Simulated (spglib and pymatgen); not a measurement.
```cif
data_Pt3Sn3Tb3
_chemical_formula_sum 'Tb3 Sn3 Pt3'
_space_group_name_H-M_alt 'P-62m'
_space_group_IT_number 189
_space_group_name_Hall 'P -6 -2'
_cell_length_a 7.48642
_cell_length_b 7.48642
_cell_length_c 4.02479
_cell_angle_alpha 90.000
_cell_angle_beta 90.000
_cell_angle_gamma 120.000
loop_
_atom_site_label
_atom_site_type_symbol
_atom_site_symmetry_multiplicity
_atom_site_Wyckoff_symbol
_atom_site_fract_x
_atom_site_fract_y
_atom_site_fract_z
_atom_site_occupancy
Tb1 Tb 3 g 0.40639 0.40639 0.50000 1
Sn1 Sn 3 f 0.00000 0.25820 0.00000 1
Pt1 Pt 2 c 0.33333 0.66667 0.00000 1
Pt2 Pt 1 b 0.00000 0.00000 0.50000 1
```

Problem. Compute the powder pattern for neutron radiation (λ = 1.5401 Å).

Solution. Simulated powder pattern, neutron, λ = 1.5401 Å (kinematic, ideal powder, no thermal factors, coherent scattering alone; the 30 strongest lines at most, above 1 %, up to 2θ = 90°):

```tsv
2θ (°)	d (Å)	I/Imax (%)	hkl
23.74	3.743	12	(1 1 -2 0)
26.03	3.419	9.2	(1 0 -1 1)
32.63	2.741	74	(1 1 -2 1)
35.52	2.525	100	(2 0 -2 1)
36.63	2.451	34	(2 1 -3 0)
41.75	2.161	56	(3 0 -3 0)
43.17	2.093	50	(2 1 -3 1)
45.00	2.012	36	(0002)
48.59	1.872	11	(2 2 -4 0)
50.71	1.798	12	(3 1 -4 0)
55.94	1.642	15	(3 1 -4 1)
59.36	1.555	30	(2 1 -3 2)
63.05	1.473	57	(3 0 -3 2)
65.95	1.415	21	(4 1 -5 0)
67.00	1.395	76	(3 2 -5 1)
68.37	1.370	13	(2 2 -4 2)
70.10	1.341	15	(3 1 -4 2)
70.47	1.335	14	(4 1 -5 1)
72.86	1.297	6.6	(5 0 -5 0)
75.14	1.263	19	(1 1 -2 3)
76.22	1.248	9.2	(3 3 -6 0)
76.81	1.240	29	(2 0 -2 3)
77.21	1.234	28	(5 0 -5 1)
77.88	1.225	10	(4 2 -6 0)
80.15	1.196	6.1	(3 2 -5 2)
81.74	1.177	20	(2 1 -3 3)
82.14	1.172	15	(4 2 -6 1)
83.42	1.157	31	(4 1 -5 2)
87.01	1.119	26	(5 1 -6 1)
89.90	1.090	11	(5 0 -5 2)
```

The structure is the DFT-relaxed one (GGA, GGA+U or r2SCAN) of Materials Project entry mp-1079790. By spglib and pymatgen, symprec 0.01 Å.
